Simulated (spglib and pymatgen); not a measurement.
# SbPt in P6₃/mmc

Space group P6₃/mmc (No. 194); a = 4.177 Å, b = 4.177 Å, c = 5.539 Å, α = 90.00°, β = 90.00°, γ = 120.00°

```json
[
 {"atom": "Sb", "site": "2c", "symmetry": "-6m2", "x": "0.3333", "y": "0.6667", "z": "0.2500"},
 {"atom": "Pt", "site": "2a", "symmetry": "-3m.", "x": "0.0000", "y": "0.0000", "z": "0.0000"}
]
```

**Question.** Generate every atomic position in the conventional cell.

**Answer.** 4 atoms, in fractional coordinates:

```tsv
atom	x	y	z
Sb	0.3333	0.6667	0.2500
Sb	0.6667	0.3333	0.7500
Pt	0.0000	0.0000	0.0000
Pt	0.0000	0.0000	0.5000
```

Coordinates from mp-2845 of the Materials Project (computed, not measured). Worked out with spglib and pymatgen to 0.01 Å.
